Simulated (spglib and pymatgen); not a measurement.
Simulated powder pattern, Co Kα, λ = 1.79026 Å (kinematic, ideal powder, no thermal factors, no anomalous dispersion; the 14 strongest lines at most, above 1 %, up to 2θ = 90°):

```csv
2θ (°),I/Imax (%)
10.68,27
21.45,13
34.20,7.7
34.79,16
38.66,100
42.72,18
43.71,8.4
50.47,41
55.46,8.2
60.86,28
74.47,15
77.89,9.6
82.91,10
86.91,15
```

Question: Which structure gives this pattern?
A. ZrGe, Pnma (No. 62), a = 7.0961 Å, b = 3.9151 Å, c = 5.4127 Å, α = β = γ = 90.00°
B. ZrSe2, P-3m1 (No. 164), a = b = 3.8112 Å, c = 6.3999 Å, α = β = 90.00°, γ = 120.00°
C. ZrBr, R-3m, hexagonal axes (No. 166), a = b = 3.5344 Å, c = 28.8560 Å, α = β = 90.00°, γ = 120.00°
D. ZrBr3, P6₃/mcm (No. 193), a = b = 6.9508 Å, c = 6.2239 Å, α = β = 90.00°, γ = 120.00°

Answer: C, ZrBr, R-3m, hexagonal axes (No. 166), a = b = 3.5344 Å, c = 28.8560 Å, α = β = 90.00°, γ = 120.00°

Other candidates: ZrBr3, DFT-relaxed, Materials Project mp-23247; ZrGe, DFT-relaxed, Materials Project mp-1025513; ZrSe2, DFT-relaxed, Materials Project mp-2076.

The structure is the DFT-relaxed one (GGA, GGA+U or r2SCAN) of Materials Project entry mp-504594. (spglib and pymatgen; tolerance 0.01 Å.)
